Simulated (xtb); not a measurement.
C$_{3}$H$_{8}$B$_{3}$O$_{3}$, doublet, at a GFN2-xTB geometry. Base run: GFN2-xTB (xtb).

Geometry (Å):
```xyz
17

C     -0.2610     2.9339     0.2458
B     -0.1261     1.4211     0.1181
O     -1.2364     0.6328    -0.0847
B     -1.1237    -0.7212    -0.2016
C     -2.4132    -1.6175    -0.4407
O      0.1162    -1.2931    -0.1130
B      1.2377    -0.5349     0.0903
C      2.6646    -1.2225     0.2086
O      1.1087     0.8175     0.2033
H     -1.2111     3.4341     0.1832
H      0.5871     3.5758     0.4050
H     -2.8804    -1.3709    -1.3909
H     -2.1752    -2.6761    -0.4462
H     -3.1592    -1.4376     0.3289
H      3.4451    -0.5992    -0.2172
H      2.9181    -1.3790     1.2548
H      2.6861    -2.1923    -0.2784
```
Charge 0, spin multiplicity 2.
All else is at xtb's defaults.
Base energy -26.59077 Eh.

Variants of this job, named by their change:

```csv
change,ΔE vs base (kJ/mol),dipole (D),G_solv (kcal/mol),SCF cycles
base,0.00,0.59,-,11
etemp = 1000,-0.02,0.58,-,11
etemp = 3000,-4.25,0.07,-,12
alpb = hexane,-23.34,0.64,-5.59,12
acc = 30,0.00,0.59,-,9
gbsa = chcl3,-28.2,0.69,-6.80,12
```

ALPB and GBSA are two models with their own fitted parameters for each solvent, which aren't always the measured dielectric constant.
